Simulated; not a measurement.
Consider SnSeS (1T monolayer).

The cell holds 3 atoms: 1 Sn, 1 S and 1 Se. Its edges and angles: a = 3.697 Å, b = 3.697 Å, c = 29.300 Å, α = 90.0°, β = 90.0°, γ = 120.0°. Vacuum lies along c.

```xyz
3
Lattice="3.6970 0.0000 0.0000 -1.8485 3.2017 0.0000 0.0000 0.0000 29.3000" Properties=species:S:1:pos:R:3
Sn    0.0000    0.0000   14.7264
S     0.0000    2.1344   16.1851
Se    1.8485    1.0672   13.1149
```

The structure was relaxed with PBEsol-D3(BJ). The runs that relaxed it are not among those shown.

Gaps computed with an electronic-structure code without a self-energy: PBEsol 0.87 eV and PBEsol+SOC 0.74 eV.

**Question.** Estimate the G0W0@PBEsol gap with 6×6×1 mesh, 511 empty bands, screening to 75 eV, PAW set soft_1 files.

About 2.00 eV: on its mesh the run moves the gap from 0.87 eV by +1.12 eV. Spin-orbit coupling is not in that value; its −0.14 eV at the PBEsol level would bring it to about 1.86 eV. Bands and cutoff are finite, so the gap is not at the basis limit. The miss can reach some tenths of an eV and take either sign; the mesh is an error of its own. The mesh in the plane is coarse for a sheet; gap and any exciton binding can still move on denser ones. The many-body steps are scalar-relativistic: spin-orbit coupling is not in them.

Measured cost of this study's runs, whether or not they are used above (SnSeS, 3 atoms, k-mesh 6×6×1, cutoff 420 eV), all on 8 threads of Arm Neoverse V1, shared host:

| run | level | empty bands | screening cutoff | frequencies | wall time |
| --- | --- | --- | --- | --- | --- |
| SCF and bands | PBEsol | – | – | – | 3.1 s |
| G0W0 | PBEsol | 511 | 75 eV | contour deformation | 4.4 min |
| SCF and bands | PBEsol, spin-orbit | – | – | – | 8.4 s |

[Paths, hosts, dates, memory and timing lines, banners, echoed tables and standing remarks are left out of the program output.]

[Logs are printed without paths, hosts, clocks, repeated set-up lines and the standing remarks that a program may print on its own settings, such as how far it seeks lower states.]

[Runs of the session that timed out or met a known fault of the program may be left out.]

[Cells called generated may have been cut or substituted from an entry of the Crystallography Open Database or the Materials Project.]

[Hosts, paths, dates, database ids (printed as entryN), source tags and the programs' standing remarks are cut or masked in the printed files.]
